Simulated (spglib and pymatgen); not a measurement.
Simulated powder pattern, Cu Kα, λ = 1.54184 Å (kinematic, ideal powder, no thermal factors, no anomalous dispersion; the 14 strongest lines at most, above 1 %, up to 2θ = 90°):

| 2θ (°) | I/Imax (%) |
|---|---|
| 33.66 | 40 |
| 39.69 | 100 |
| 41.54 | 28 |
| 60.19 | 15 |
| 64.27 | 31 |
| 70.77 | 25 |
| 80.69 | 6.6 |
| 84.32 | 11 |
| 85.53 | 10.0 |

Problem. Which structure gives this pattern?
A) GdRh2, Fd-3m, origin choice 1 (No. 227), a = b = c = 7.5313 Å, α = β = γ = 90.00°
B) SiRh, Pnma (No. 62), a = 5.5485 Å, b = 3.0880 Å, c = 6.3882 Å, α = β = γ = 90.00°
C) GdRh, Pm-3m (No. 221), a = b = c = 3.4480 Å, α = β = γ = 90.00°
D) Si2Rh3, P-3m1 (No. 164), a = b = 3.9695 Å, c = 5.0621 Å, α = β = 90.00°, γ = 120.00°

Solution. A, GdRh2, Fd-3m, origin choice 1 (No. 227), a = b = c = 7.5313 Å, α = β = γ = 90.00°

Other candidates: SiRh, DFT-relaxed, Materials Project mp-818; Si2Rh3, DFT-relaxed, Materials Project mp-1207013; GdRh, DFT-relaxed, Materials Project mp-1742.

Structure: Materials Project mp-20084, relaxed with DFT. Worked out with spglib and pymatgen to 0.01 Å.
